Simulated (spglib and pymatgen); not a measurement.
**Lu₃Ga₅Ni in P-62m**

Space group P-62m (No. 189); a = b = 6.7139 Å, c = 4.1286 Å, α = β = 90.00°, γ = 120.00°

```tsv
atom	site	symmetry	x	y	z
Lu	3g	m2m	0.4069	0.4069	0.5000
Ga	3f	m2m	0.0000	0.2365	0.0000
Ga	2c	-6..	0.3333	0.6667	0.0000
Ni	1b	-62m	0.0000	0.0000	0.5000
```

### Question
What layers does a cut along (001) meet, and what is the surface unit cell?

### Answer
Surface mesh 6.714 Å × 6.714 Å, angle 120.0°, area 39.04 Å². The stacking repeats (up to a lateral shift) every 4.129 Å. Layers (atoms within 0.1 Å grouped), per mesh:

```csv
layer,height (Å),atoms,gap to next (Å)
1,0.00,Lu3 Ni,2.06
2,2.06,Ga5,2.06
```

Coordinates from mp-973878 of the Materials Project (computed, not measured). (spglib and pymatgen; tolerance 0.01 Å.)
